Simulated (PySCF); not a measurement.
Gas-phase reaction: SnBr4 + 3 F → SnF3 + 2 Br2

Method: PySCF energies plus ideal-gas RRHO corrections (1 bar). † marks an energy on the PBE0/def2-TZVP geometry and frequencies; other levels use their own. MP2 and CCSD(T) freeze the core. Open shells (unrestricted): F (multiplicity 2), SnF3 (multiplicity 2); the rest are closed-shell singlets. Spin-orbit splitting is ignored; it lowers the true energy and changes the entropy of F. B3LYP is the form with VWN-RPA correlation. Sn: scalar-relativistic def2 core potential, no spin-orbit coupling. Br: all electrons, no relativistic terms. SnF3: computed as isolated molecules; such fragments, hydroxides, amides, oligomers or adducts are transient or little studied in the gas. MP2 isn't extrapolated to the basis-set limit. CCSD(T) isn't extrapolated to the basis-set limit.

```
level              ΔH°(298 K), kJ
-----------------  --------------
B3LYP/def2-TZVP†                ?
BLYP/def2-TZVP†              -652
CCSD(T)/def2-SVP†            -413
HF/def2-TZVP†                -145
M06-2X/def2-TZVP†            -543
MP2/def2-TZVPP†                 ?
PBE/def2-SVP                    ?
PBE/def2-TZVP†                  ?
PBE0/def2-SVP†               -474
PBE0/def2-TZVP               -524
LDA/def2-TZVP†               -784
```

Question: What belongs in the gaps?

Answer: 
- B3LYP/def2-TZVP†, ΔH°(298 K), kJ: -571
- MP2/def2-TZVPP†, ΔH°(298 K), kJ: -543
- PBE/def2-SVP, ΔH°(298 K), kJ: -611
- PBE/def2-TZVP†, ΔH°(298 K), kJ: -642
